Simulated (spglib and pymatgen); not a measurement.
```
CELL_PARAMETERS angstrom
      4.72562    -2.74505     0.00000
      4.72562     2.74505     0.00000
     -3.21827     0.00000     4.50192
ATOMIC_POSITIONS crystal
  Mo 0.51048 0.51048 0.49646
  W  0.01056 0.01056 0.99535
  O  0.25501 0.74583 0.19810
  O  0.74583 0.25501 0.19810
  O  0.74719 0.24955 0.69944
  O  0.24955 0.74719 0.69944
  O  0.25104 0.25104 0.19239
  O  0.74924 0.74924 0.69586
```

Give it as an XYZ file.


```xyz
8
Lattice="4.7256 -2.7451 0.0000 4.7256 2.7451 0.0000 -3.2183 0.0000 4.5019" Properties=species:S:1:pos:R:3 pbc="T T T"
Mo     3.2269     0.0000     2.2350
W     -3.1035     0.0000     4.4810
O      4.0920     1.3473     0.8918
O      4.0920    -1.3473     0.8918
O      2.4592    -1.3660     3.1488
O      2.4592     1.3660     3.1488
O      1.7535     0.0000     0.8661
O      4.8418     0.0000     3.1327
```

The structure is the DFT-relaxed one (GGA, GGA+U or r2SCAN) of Materials Project entry mp-1397292. By spglib and pymatgen, symprec 0.01 Å.
